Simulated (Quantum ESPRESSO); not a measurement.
K₂LiSbCl₆, space group Fm-3m (No. 225):

```
K2LiCl6Sb
1.0
    0.00000     5.22058     5.22058
    5.22058     0.00000     5.22058
    5.22058     5.22058     0.00000
K Li Sb Cl
2 1 1 6
Direct
  0.75000   0.75000   0.75000
  0.25000   0.25000   0.25000
  0.50000   0.50000   0.50000
  0.00000   0.00000   0.00000
  0.74611   0.25389   0.25389
  0.25389   0.74611   0.74611
  0.25389   0.74611   0.25389
  0.74611   0.25389   0.74611
  0.25389   0.25389   0.74611
  0.74611   0.74611   0.25389
```
The geometry is a computed Materials Project entry, not a measured one. It is K2LiSbCl6 in Fm-3m; whether this form has been observed was not checked. Stability against distortions was not tested.

```
site  Wyckoff letter  site symmetry
----  --------------  -------------
K                  c           -43m
Li                 b           m-3m
Sb                 a           m-3m
Cl                 e            4mm
```

Cores are frozen. Against all-electron runs on small test molecules, this scheme's |Vzz| missed by −3 to −9 % on Cl.

Q: Where does symmetry force the field gradient to vanish or to be axial, and what does a PBE PAW density (pw.x of a modified build of Quantum ESPRESSO, JTH datasets) with the all-electron reconstruction of Petrilli and co-workers give?

A: 
```tsv
site	by symmetry	Vzz (a.u.)	η_Q
K	vanishes (cubic site)	0	–
Li	vanishes (cubic site)	0	–
Sb	vanishes (cubic site)	0	–
Cl	axial, η = 0 (an axis of order 3 or more)	1.111	0.00
```
